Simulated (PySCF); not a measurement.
Gas-phase reaction: AlH + 3 H2O = Al(OH)3 + 2 H2

Computed with PySCF and rigid-rotor harmonic-oscillator thermochemistry at 1 bar. † marks an energy on the PBE0/def2-TZVP geometry and frequencies; other levels use their own. 6-31G* has spherical d functions here. All species are closed-shell singlets. B3LYP is the form with VWN-RPA correlation. Al(OH)3: computed as isolated molecules; such fragments, hydroxides, amides, oligomers or adducts are transient or little studied in the gas. The harmonic model lacks anharmonicity and excited electronic states, which grow with temperature; levels with a mode under 35 cm⁻¹ are left out.

| level | ΔE electronic, kJ | ΔH°(298 K), kJ | ΔS°(298 K), J/K | ΔG°(1800 K), kJ |
|---|---|---|---|---|
| B3LYP/6-31G* | -514 | -533 | -189 | -251 |
| BLYP/def2-TZVP† | -484 | -505 | -189 | -223 |
| HF/6-31G* | -467 | -492 | -192 | -204 |
| M06-2X/def2-TZVP† | -524 | -545 | -189 | -262 |
| PBE/def2-SVP | -491 | -510 | -186 | -235 |
| PBE/def2-TZVP† | -477 | -498 | -189 | -216 |
| PBE0/def2-QZVP† | -466 | -487 | -189 | -204 |
| r2SCAN/def2-TZVP† | -536 | -556 | -189 | -274 |
| ωB97X-V/def2-TZVP† | -509 | -529 | -189 | -247 |
ΔH° is lowest at r2SCAN/def2-TZVP† and highest at PBE0/def2-QZVP†. No reference value is set beside these.
